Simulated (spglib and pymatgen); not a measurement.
Total pair distribution g(r) of the ideal crystal, all pairs weighted alike, broadened by a Gaussian of σ = 0.08 Å:

| r (Å) | g(r) |
|---|---|
| 2.0 | 0.00 |
| 2.1 | 0.01 |
| 2.2 | 0.27 |
| 2.3 | 2.19 |
| 2.4 | 3.76 |
| 2.5 | 1.42 |
| 2.6 | 0.42 |
| 2.7 | 0.40 |
| 2.8 | 0.73 |
| 2.9 | 1.30 |
| 3.0 | 0.69 |
| 3.1 | 1.48 |
| 3.2 | 3.43 |
| 3.3 | 2.68 |
| 3.4 | 0.65 |
| 3.5 | 0.04 |
| 3.6 | 0.06 |
| 3.7 | 0.57 |
| 3.8 | 1.13 |
| 3.9 | 0.56 |
| 4.0 | 0.85 |
| 4.1 | 1.62 |
| 4.2 | 0.74 |
| 4.3 | 0.65 |
| 4.4 | 1.13 |
| 4.5 | 0.47 |
| 4.6 | 0.45 |
| 4.7 | 1.74 |
| 4.8 | 1.75 |
| 4.9 | 0.72 |
| 5.0 | 0.25 |
| 5.1 | 0.52 |
| 5.2 | 1.47 |
| 5.3 | 1.27 |
| 5.4 | 0.30 |
| 5.5 | 0.44 |
| 5.6 | 0.73 |
| 5.7 | 0.77 |
| 5.8 | 1.83 |
| 5.9 | 2.36 |
| 6.0 | 1.74 |

Task: Which structure gives this pair distribution?
A) EuSi3Ir, I4mm (No. 107), a = b = 4.2555 Å, c = 9.9599 Å, α = β = γ = 90.00°
B) EuGaSi, P-6m2 (No. 187), a = b = 4.1470 Å, c = 4.4857 Å, α = β = 90.00°, γ = 120.00°
C) Gd(SiRh)2, I4/mmm (No. 139), a = b = 4.0542 Å, c = 10.0127 Å, α = β = γ = 90.00°
D) Eu(SiRh)2, I4/mmm (No. 139), a = b = 4.0975 Å, c = 10.2374 Å, α = β = γ = 90.00°

Result: D, Eu(SiRh)2, I4/mmm (No. 139), a = b = 4.0975 Å, c = 10.2374 Å, α = β = γ = 90.00°

Other candidates: EuGaSi, DFT-relaxed, Materials Project mp-1225124; Gd(SiRh)2, DFT-relaxed, Materials Project mp-21240; EuSi3Ir, DFT-relaxed, Materials Project mp-1069707.

Structure: Materials Project mp-21383, relaxed with DFT. (spglib and pymatgen; tolerance 0.01 Å.)
